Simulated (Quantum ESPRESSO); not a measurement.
Field gradients of Rb₂LiBiBr₆ from the PAW reconstruction of the field gradient on a scalar-relativistic PBE ground state (a modified build of Quantum ESPRESSO, JTH datasets), 20 Ha, k-mesh 4×4×4 through Γ:

```yaml
crystal:
  lattice:
    - [0.00000, 5.67413, 5.50559]
    - [5.67413, 0.00000, 5.50559]
    - [5.67413, 5.67413, 0.00000]
  atoms:
    - { symbol: Rb, position: [0.75000, 0.75000, 0.75000] }
    - { symbol: Rb, position: [0.25000, 0.25000, 0.25000] }
    - { symbol: Li, position: [0.50000, 0.50000, 0.50000] }
    - { symbol: Bi, position: [0.00000, 0.00000, 0.00000] }
    - { symbol: Br, position: [0.74700, 0.25300, 0.25300] }
    - { symbol: Br, position: [0.25300, 0.74700, 0.74700] }
    - { symbol: Br, position: [0.25300, 0.74700, 0.25300] }
    - { symbol: Br, position: [0.74700, 0.25300, 0.74700] }
    - { symbol: Br, position: [0.25916, 0.25916, 0.74084] }
    - { symbol: Br, position: [0.74084, 0.74084, 0.25916] }
```
The cell was made here from a computed Materials Project entry: strained by -2 % along the cube axis and by +1 % across it, atoms relaxed (PBE without dispersion, pw.x of Quantum ESPRESSO, symmetry kept). The parent is Rb2LiBiBr6 in Fm-3m; whether this form has been observed was not checked. Stability against distortions was not tested.

Vzz is the sum of three terms, each taken along its main axis: the smooth valence density, the ions (nucleus and frozen core) with the augmentation charges of all other spheres, and the all-electron minus smooth density in the atom's own sphere. The split hangs on the datasets.  Cores are frozen. Against all-electron runs on small test molecules, this scheme's |Vzz| missed by −5 % on Br. Bi had no test against all-electron runs. Spin–orbit coupling is left out, a limit on Bi.

```json
[
 {"site": "Bi (atom 4)", "smooth valence density": "-0.003", "ions and other spheres": "0.003", "own sphere": "(withheld)", "Vzz (a.u.)": "(withheld)"},
 {"site": "Br1 (atoms 5, 6, 7, 8)", "smooth valence density": "-0.021", "ions and other spheres": "0.083", "own sphere": "(withheld)", "Vzz (a.u.)": "(withheld)"},
 {"site": "Br2 (atoms 9, 10)", "smooth valence density": "-0.028", "ions and other spheres": "0.091", "own sphere": "(withheld)", "Vzz (a.u.)": "(withheld)"}
]
```

Question: Some entries are withheld; supply them.

Answer: 
- Bi (atom 4), own sphere: 0.094
- Bi (atom 4), Vzz (a.u.): 0.095
- Br1 (atoms 5, 6, 7, 8), own sphere: 2.340
- Br1 (atoms 5, 6, 7, 8), Vzz (a.u.): 2.402
- Br2 (atoms 9, 10), own sphere: 2.393
- Br2 (atoms 9, 10), Vzz (a.u.): 2.456
